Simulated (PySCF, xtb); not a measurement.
C₂H₆BBr, SMILES BrBCC.

xtb 6.7.1 with GFN2-xTB at its own geometry gives an orbital gap of 3.74 eV and a dipole moment of 3.77 D.

Geometry: PBE0-D3(BJ)/def2-SVP. One conformer was computed; it need not be the lowest.

What does PBE/def2-TZVP run with PySCF give? (An estimate is asked for; the answer gives what the named calculation found.)

gap 4.29 eV (levels -6.67 and -2.37 eV), dipole 1.35 D.
